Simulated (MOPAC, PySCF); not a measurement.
C2H5B, SMILES `CB=C`, neutral singlet in the gas phase. 

Cartesian coordinates (Å):
SMILES: C=BC
```xyz
8

C      1.5567    -0.4659    -0.0470
B      0.2339    -0.0833     0.0234
C     -1.2253     0.3595     0.0600
H      2.0399    -1.0526     0.7264
H      2.1952    -0.2016    -0.8829
H     -1.4504     1.0341     0.8884
H     -1.9270    -0.4769     0.0736
H     -1.4142     0.9172    -0.8661
```
Charge 0, multiplicity 1.

All levels are single points at this geometry (B3LYP-D3(BJ)/def2-TZVP); Pople sets use spherical d functions. Orbital energies aren't observables, and empty levels follow the basis.

```json
[
 {"level": "B3LYP-D3(BJ)/def2-TZVP in PySCF", "HOMO (eV)": "-5.97", "LUMO (eV)": "-0.90", "gap (eV)": "5.06", "dipole (D)": "1.72", "vertical IE, Delta-SCF (eV)": "8.57"},
 {"level": "B3LYP/6-31G* in PySCF", "HOMO (eV)": "-5.51", "LUMO (eV)": "-0.46", "gap (eV)": "5.05", "dipole (D)": "1.49", "vertical IE, Delta-SCF (eV)": "8.30"},
 {"level": "M06-2X/6-31G* in PySCF", "HOMO (eV)": "-6.96", "LUMO (eV)": "0.69", "gap (eV)": "7.66", "dipole (D)": "1.52", "vertical IE, Delta-SCF (eV)": "–"},
 {"level": "PBE/6-31G* in PySCF", "HOMO (eV)": "-4.59", "LUMO (eV)": "-1.28", "gap (eV)": "3.31", "dipole (D)": "1.46", "vertical IE, Delta-SCF (eV)": "8.30"},
 {"level": "HF/3-21G in PySCF", "HOMO (eV)": "-8.40", "LUMO (eV)": "3.53", "gap (eV)": "11.93", "dipole (D)": "1.62", "vertical IE, Delta-SCF (eV)": "–"},
 {"level": "HF/6-31G* in PySCF", "HOMO (eV)": "-8.33", "LUMO (eV)": "3.64", "gap (eV)": "11.97", "dipole (D)": "1.66", "vertical IE, Delta-SCF (eV)": "7.00"},
 {"level": "HF/STO-3G in PySCF", "HOMO (eV)": "-6.64", "LUMO (eV)": "7.43", "gap (eV)": "14.07", "dipole (D)": "1.27", "vertical IE, Delta-SCF (eV)": "–"},
 {"level": "PM6 in MOPAC", "HOMO (eV)": "-8.36", "LUMO (eV)": "0.80", "gap (eV)": "9.16", "dipole (D)": "2.32", "vertical IE, Delta-SCF (eV)": "–"},
 {"level": "PM7 in MOPAC", "HOMO (eV)": "-9.08", "LUMO (eV)": "-0.20", "gap (eV)": "8.88", "dipole (D)": "0.32", "vertical IE, Delta-SCF (eV)": "–"}
]
```
